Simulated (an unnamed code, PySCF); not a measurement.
Gas-phase reaction in SMILES: F[Si](F)F → F[Si](F)F as singlet, charge +1 + e-
Structures are relaxed separately at B3LYP-D3(BJ)/def2-TZVP in the unnamed code. A spin state is the lowest found, not a proven ground state.

Wanted: adiabatic ionisation energy (electronic energy difference), in eV. Cores are frozen in the correlated levels unless marked. UHF or UKS for open shells. Spin-orbit coupling is left out. Non-relativistic. FCI takes restricted orbitals. Basis-set limits of correlation are two-point, X^-3; Hartree-Fock from the larger set. [CCSD(T)-MP2]/basis is that difference in the basis named.

```csv
level,program,adiabatic ionisation energy (eV)
HF-D3(BJ)/def2-TZVPD,PySCF + dftd3,[?]
revPBE-D3(BJ)/def2-TZVPD,unnamed code + dftd3,9.13
revPBE/def2-TZVPD,unnamed code,9.13
M06-L/def2-TZVPD,PySCF,8.93
r2SCAN-D4/def2-TZVPD,unnamed code + dftd4,9.21
PBE0/6-31G*,unnamed code,[?]
r2SCANh/def2-TZVPD,unnamed code,9.24
HSE06/def2-TZVPD,unnamed code,[?]
LC-wPBE/def2-TZVPD,unnamed code,[?]
CCSD(T) with core electrons (1s frozen past Ne)/cc-pwCVTZ,unnamed code,8.91
FCI/STO-3G,unnamed code,4.55
"RI-MP2/CBS(cc-pV(T+d)Z,cc-pV(Q+d)Z)+[CCSD(T)-MP2]/cc-pV(T+d)Z",unnamed code,9.08
```

Task: What belongs in the gaps?

Result: 
- HF-D3(BJ)/def2-TZVPD, adiabatic ionisation energy (eV): 8.84
- PBE0/6-31G*, adiabatic ionisation energy (eV): 9.10
- HSE06/def2-TZVPD, adiabatic ionisation energy (eV): 9.19
- LC-wPBE/def2-TZVPD, adiabatic ionisation energy (eV): 9.34
